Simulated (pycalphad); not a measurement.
CALPHAD calculation (pycalphad, COST 507 light-alloy database (1999)), 1 atm. These are 1990s assessments: newer ones move some temperatures and phases. Not assessed as a whole: an extrapolation from subsystems, which can miss ternary compounds. Amounts are mole fractions of atoms.

**Question.** Give the equilibrium state of Al-1.427Mg-0.4991Cr-0.5396Cu (wt.%) at 525 K.

**Answer.** fcc, fraction 0.973, with 1.3 Mg, <0.01 Cr, 0.08 Cu wt.%; AL13CR2, fraction 0.019, with no Mg, 22.9 Cr, no Cu wt.%; SPHASE, fraction 0.008, with 17.1 Mg, no Cr, 44.8 Cu wt.%.

**Question.** Give the equilibrium state of Al-1.427Mg-0.4991Cr-0.5396Cu (wt.%) at 700 K.

**Answer.** fcc, fraction 0.983, with 1.5 Mg, 0.07 Cr, 0.55 Cu wt.%; AL13CR2, fraction 0.017, with no Mg, 22.9 Cr, no Cu wt.%.

Database names, with the compositions (at.%) that they take in these runs: AL13CR2: Al 87 Cr 13; SPHASE: Al 50 Mg 25 Cu 25. An entry "none" or "no" means that the model of the phase leaves that element out.
